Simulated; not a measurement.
Band structure of a (001) slab of ZrO2 (cut from a parent of space group no. 14; 24 atoms in the cell).

```
CELL_PARAMETERS angstrom
      5.05710     0.00000     0.00000
      0.00000     5.12982     0.00000
      0.00000     0.00000    25.80660
ATOMIC_POSITIONS crystal
  Zr 0.65212 0.95785 0.43921
  Zr 0.30321 0.04215 0.32088
  Zr 0.21844 0.45785 0.42275
  Zr 0.73689 0.54215 0.33734
  Zr 0.48257 0.95785 0.64294
  Zr 0.13366 0.04215 0.52461
  Zr 0.04889 0.45785 0.62648
  Zr 0.56734 0.54215 0.54107
  O  0.98858 0.16629 0.45009
  O  0.96675 0.83371 0.31000
  O  0.88198 0.66629 0.41186
  O  0.07336 0.33371 0.34823
  O  0.43996 0.25742 0.48627
  O  0.34582 0.74258 0.47755
  O  0.43060 0.75742 0.37569
  O  0.52474 0.24258 0.38441
  O  0.81903 0.16629 0.65382
  O  0.79720 0.83371 0.51372
  O  0.71243 0.66629 0.61559
  O  0.90380 0.33371 0.55196
  O  0.27041 0.25742 0.69000
  O  0.17627 0.74258 0.68128
  O  0.26104 0.75742 0.57941
  O  0.35519 0.24258 0.58814
```

Computed with PBE, PAW files (plane waves).

Settings: basis.ecutwfc = 420 eV; kpoints.mp_grid.grid = 5 5 1; hamiltonian.xc = pbe; hamiltonian.pseudopotentials = {kind: paw} (the program's default PAW files); scf.occupations.method = gaussian; scf.occupations.width = 0.136 eV; kpoints.band_path.npoints = 10; efield.axis = 3; efield.dipole_correction = true.

The starting cell comes from a database of computed structures (which also holds hypothetical and non-ambient phases and stackings), without a prior relaxation at this level. The slab is cut from that crystal, and its faces are unrelaxed. Its lattice was rescaled in the plane by a random factor within 2.5 % of one. Spin polarisation is off, though cut faces can carry moments; the slab shows no gap.

Levels in eV from the Fermi level, bands 93 to 100:
| point | 93 | 94 | 95 | 96 | 97 | 98 | 99 | 100 |
|---|---|---|---|---|---|---|---|---|
| Γ | -0.77 | -0.48 | -0.44 | -0.07 | 0.31 | 0.41 | 1.03 | 1.69 |
| X | -0.64 | -0.39 | -0.17 | -0.05 | 0.30 | 0.39 | 0.53 | 1.29 |
| S | -0.95 | -0.60 | -0.45 | -0.15 | -0.04 | 0.41 | 0.83 | 1.40 |
| Y | -0.99 | -0.53 | -0.34 | -0.15 | 0.13 | 0.52 | 0.88 | 1.39 |

Bands cross the Fermi level along this path, so the cell is metallic at this level.

Keys are those of the program.
